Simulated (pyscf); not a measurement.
Single points on ωB97X-D3(BJ)/def2-SVP structures (PySCF, gas phase).

How much does it cost (ΔH, 298 K, ωB97M-D3(BJ)/def2-TZVP) to split Cl–SiH(Cl)–Si(Cl)(Cl)–Cl at its Si–Si bond into Cl–SiH•–Cl + Cl–Si•(Cl)–Cl?

Si–Si to Cl–SiH•–Cl + Cl–Si•(Cl)–Cl: 75.9 kcal/mol. The 7 functionals that were run give +66.4 (PBE) to +80.5 kcal/mol (ωB97X-D3(BJ)).
